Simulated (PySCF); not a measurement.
GeH4Se2. Atoms are numbered in the order given.

```xyz
7

Ge     0.0000     0.0000     0.8763
Se    -1.9584    -0.0265    -0.4298
Se     1.9584     0.0265    -0.4298
H     -0.0983    -1.2681     1.7403
H      0.0983     1.2681     1.7403
H     -1.5767     1.1991    -1.1482
H      1.5767    -1.1991    -1.1482
```
Charge 0, spin multiplicity 1.

Geometry: PBE0-D3(BJ)/def2-SVP. This is a generated structure with no PubChem entry under its InChIKey; it may be hypothetical. The values are those of a single conformer.

All values below come from PySCF with ωB97X/def2-TZVP.

ESP charges are fitted to the potential on shells at 1.4 to 2.0 van der Waals radii. Atomic charges (e):

```
atom  meta-Löwdin  Löwdin    IAO  ESP fit  Mulliken
----  -----------  ------  -----  -------  --------
Ge1          0.40   -0.02   0.47     0.04      0.23
Se2         -0.21    0.02  -0.20    -0.20     -0.28
Se3         -0.21    0.02  -0.20    -0.20     -0.28
H4          -0.06   -0.05  -0.08     0.05      0.04
H5          -0.06   -0.05  -0.08     0.05      0.04
H6           0.07    0.04   0.05     0.13      0.12
H7           0.07    0.04   0.05     0.13      0.12
```
